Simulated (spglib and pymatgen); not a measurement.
Space group Fm-3m (No. 225); a = 10.9698 Å, b = 10.9698 Å, c = 10.9698 Å, α = 90.00°, β = 90.00°, γ = 90.00°

```json
[
 {"atom": "Cs", "site": "8c", "symmetry": "-43m", "x": "0.2500", "y": "0.2500", "z": "0.2500"},
 {"atom": "Na", "site": "4b", "symmetry": "m-3m", "x": "0.5000", "y": "0.5000", "z": "0.5000"},
 {"atom": "Gd", "site": "4a", "symmetry": "m-3m", "x": "0.0000", "y": "0.0000", "z": "0.0000"},
 {"atom": "Cl", "site": "24e", "symmetry": "4m.m", "x": "0.0000", "y": "0.0000", "z": "0.2438"}
]
```

### Question
What layers does a cut along (211) meet, and what is the surface unit cell?

### Answer
Surface mesh 7.757 Å × 19.000 Å, angle 90.0°, area 147.38 Å². The stacking repeats (up to a lateral shift) every 2.239 Å. Layers (atoms within 0.1 Å grouped), per mesh:

```tsv
layer	height (Å)	atoms	formal charge	gap to next (Å)
1	0.06	Cl2 Gd Na Cs2	+4	1.12
2	1.17	Cl4	-4	1.12
```

With formal charges Cs +1, Na +1, Gd +3, Cl -1: every repeat unit of whole layers carries a dipole, Tasker type III (polar); the ideal cut needs charge compensation.

The structure is the DFT-relaxed one (GGA, GGA+U or r2SCAN) of Materials Project entry mp-1112657. Analysis: spglib and pymatgen, 0.01 Å.
